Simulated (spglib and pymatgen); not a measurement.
Space group Imma (No. 74); a = 5.1935 Å, b = 5.3051 Å, c = 7.7074 Å, α = β = γ = 90.00°

```
atom  site  symmetry       x       y       z
----  ----  --------  ------  ------  ------
Nd      4e       mm2  0.0000  0.2500  0.1225
Co      4b     2/m..  0.0000  0.0000  0.5000
Ru      4d     .2/m.  0.2500  0.2500  0.7500
```

Problem. What layers does a cut along (110) meet, and what is the surface unit cell?

Solution. Surface mesh 5.351 Å × 5.351 Å, angle 92.1°, area 28.61 Å². The stacking repeats (up to a lateral shift) every 3.711 Å. Layers (atoms within 0.1 Å grouped), per mesh:

```json
[
 {"layer": "1", "height (Å)": "0.00", "atoms": "Co Ru", "gap to next (Å)": "0.93"},
 {"layer": "2", "height (Å)": "0.93", "atoms": "Nd", "gap to next (Å)": "0.93"},
 {"layer": "3", "height (Å)": "1.86", "atoms": "Co Ru", "gap to next (Å)": "0.93"},
 {"layer": "4", "height (Å)": "2.78", "atoms": "Nd", "gap to next (Å)": "0.93"}
]
```

Structure: Materials Project mp-1220183, relaxed with DFT. Worked out with spglib and pymatgen to 0.01 Å.
